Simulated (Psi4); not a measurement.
Input for Psi4:
```
memory 2 GB

molecule mol {
1 1
Cl   -0.529269   -1.753536    0.009501
Ge    0.510236    0.003494    0.016732
Cl   -0.551665    1.746225   -0.038334
H     2.048312    0.012489   -0.045252
}

set {
  basis 6-31g
  reference rks
}

energy('scan')
print_variables()
```

### Question
What does this run give for the number of basis functions, total energy, nuclear repulsion energy?

### Answer

```json
{
  "number_of_basis_functions": "57",
  "total_energy": "-2997.6138 Eh",
  "nuclear_repulsion_energy": "342.4695 Eh"
}
```
